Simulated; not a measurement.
Input and output of a self-consistent single point for PbO2 (Cmm2, 6 atoms in the cell) (unnamed code).

Method of the run: PBE (plane waves, PAW; the unnamed code).

```
PbO2
1.0
    4.97488     0.00000     0.00000
    0.00000     4.97488     0.00000
    0.00000     0.00000     3.40017
Pb O
2 4
Direct
  0.00000   0.00000   0.01470
  0.50000   0.50000   0.50000
  0.30700   0.30700   0.00000
  0.80700   0.19300   0.50000
  0.19300   0.80700   0.50000
  0.69300   0.69300   0.00000
```

Reference input (self-consistent single point, DFT, PBE, plane waves, default PAW files): basis.ecutwfc = 30.9 Ry; kpoints.mp_grid.grid = 7 7 10; hamiltonian.xc = pbe; hamiltonian.pseudopotentials = {kind: paw} (the program's default PAW files); scf.occupations.method = fermi_dirac; scf.occupations.width = 0.0073 Ry. This run's input differs from it in these lines:

Input for the unnamed code:
```diff
@@ -16,3 +16,3 @@
   mp_grid:
-    grid: [7, 7, 10]
+    grid: [12, 12, 16]
 hamiltonian:
@@ -23,4 +23,4 @@
   occupations:
-    method: fermi_dirac
-    width: 0.0073 Ry
+    method: gaussian
+    width: 0.0007 Ry
 output:
```

The program printed (abridged):

```
SCF iter   1: F=—  HF=-26077.340603 eV  |F-HF|=—  |Δ(HF+E_count)|=         —  Δρ=3.37e-3  dr2=7.19e-3  ethr=1.77e-3  ⟨swp⟩=7.1  Hψ=58292  notcnv=0
all-band conjugate gradients solve this SCF's bands
preconditioner: auto → LDOS
SCF iter   2: F=—  HF=-26077.343238 eV  |F-HF|=—  |Δ(HF+E_count)|=   2.64e-3  Δρ=3.38e-3  dr2=7.11e-3  ethr=1.38e-5  ⟨swp⟩=3.2  Hψ=31645  notcnv=0  defer=656
   [... lines left out ...]
SCF iter   4: F=—  HF=-26077.341227 eV  |F-HF|=—  |Δ(HF+E_count)|=   1.30e-4  Δρ=1.11e-4  dr2=1.16e-5  ethr=2.76e-7  ⟨swp⟩=2.3  Hψ=23702  notcnv=0  defer=656
SCF iter   5: F=—  HF=-26077.341050 eV  |F-HF|=—  |Δ(HF+E_count)|=   1.76e-4  Δρ=5.94e-5  dr2=2.83e-6  ethr=2.22e-8  ⟨swp⟩=2.1  Hψ=21252  notcnv=0  defer=656
SCF iter   6: F=—  HF=-26077.341051 eV  |F-HF|=—  |Δ(HF+E_count)|=   2.61e-7  Δρ=3.66e-5  dr2=1.07e-6  ethr=5.44e-9  ⟨swp⟩=2.2  Hψ=17477  notcnv=0  defer=656
SCF iter   7: F=-26077.341051 eV  HF=-26077.341051 eV  |F-HF|=1.04e-8  |Δ(HF+E_count)|=   2.60e-8  Δρ=8.48e-6  dr2=6.24e-8  ethr=1.92e-10  ⟨swp⟩=9.8  Hψ=68864  notcnv=0
SCF 1 converged in 7 iterations: F = -26077.341051 eV  dr2 = 6.24e-8
Free energy (F): -26077.341051 eV
Internal energy: -26077.341013 eV  (E = F + TS)
E sigma→0 (E₀):  -26077.341032 eV
Entropy (-TS):   -0.000037 eV (-0.006 meV/atom)
Fermi energy:    8.056668 eV
--- Forces (eV/Å), atoms counted from 1 ---
  atom   1  Pb    -0.00000000     0.00000000    -0.76374167
  atom   2  Pb    -0.00000000    -0.00000000    -0.00412114
  atom   3  O     -0.01379897    -0.01379897     0.00094301
  atom   4  O     -0.04079031     0.04079031     0.38298717
  atom   5  O      0.04079031    -0.04079031     0.38298717
  atom   6  O      0.01379897     0.01379897     0.00094301
--- Stress (GPa, compression-positive) ---
        6.894317      -0.134234      -0.000000
       -0.134234       6.894317       0.000000
       -0.000000       0.000000       8.431155
  P = ⅓ Tr σ = 7.4066 GPa (74.066 kbar)
  The stress holds the Pulay correction. Without it, at fixed plane waves, as pw.x and ABINIT print it: P = 6.8333 GPa
```

The run converged in 7 iterations. Against the reference run the free energy goes up by 1.2 meV/atom, the pressure hardly changes (7.50 to 7.41 GPa) and the largest force stays at 0.764 eV/Å.

The starting cell has typed, rounded lattice constants, without a prior relaxation at this level. Its lattice was rescaled by up to half a per cent. One atom was moved a little off its site on purpose. Spin-orbit coupling is off. With a pressure of about 7 GPa the cell is away from its equilibrium volume at this level. The unnamed code's pressure includes its estimate of the finite-basis (Pulay) stress. Without the estimate this run gives 6.83 GPa. The run gives no clean gap (levels at the Fermi energy touch, overlap or are partly filled at this smearing), which alone does not show that the compound is a metal.

Cost on one core of a shared machine: roughly 2 min.
